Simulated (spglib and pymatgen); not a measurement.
Space group F-43m (No. 216); a = 13.3623 Å, b = 13.3623 Å, c = 13.3623 Å, α = 90.00°, β = 90.00°, γ = 90.00°

| atom | site | symmetry | x | y | z |
|---|---|---|---|---|---|
| Er | 16e | .3m | 0.8434 | 0.8434 | 0.8434 |
| Er | 24f | 2.mm | 0.0000 | 0.0000 | 0.3139 |
| Er | 24g | 2.mm | 0.0621 | 0.2500 | 0.2500 |
| Mg | 16e | .3m | 0.0786 | 0.0786 | 0.0786 |
| Co | 16e | .3m | 0.6404 | 0.6404 | 0.6404 |

Task: Which lines does a powder of this crystal give with Cu Kα radiation (λ = 1.54184 Å)?

Result: Simulated powder pattern, Cu Kα, λ = 1.54184 Å (kinematic, ideal powder, no thermal factors, no anomalous dispersion; the 30 strongest lines at most, above 1 %, up to 2θ = 90°):

```tsv
2θ (°)	I/Imax (%)	hkl
11.47	18	(111)
13.25	6.8	(200)
23.06	2.2	(222)
26.69	8.1	(400)
29.13	59	(331)
29.90	2.7	(420)
32.84	69	(422)
34.89	100	(511)+(333)
38.10	28	(440)
39.91	4.5	(531)
40.51	6.1	(600)+(442)
42.80	3.6	(620)
44.46	7.1	(533)
47.12	2.1	(444)
48.66	12	(551)+(711)
49.17	4.9	(640)
52.61	9.8	(553)+(731)
56.36	21	(733)
58.62	62	(822)+(660)
59.95	14	(555)+(751)
66.78	6.0	(931)
68.84	3.1	(844)
70.07	13	(755)+(933)
72.08	10	(10 2 0)+(862)
73.28	9.7	(951)+(773)
83.04	2.0	(10 4 4)+(882)
84.57	3.6	(10 6 0)+(866)
85.72	11	(973)+(11 3 3)
87.63	12	(884)+(12 0 0)
88.77	18	(11 5 1)+(777)
```

The structure is the DFT-relaxed one (GGA, GGA+U or r2SCAN) of Materials Project entry mp-1212959. Worked out with spglib and pymatgen to 0.01 Å.
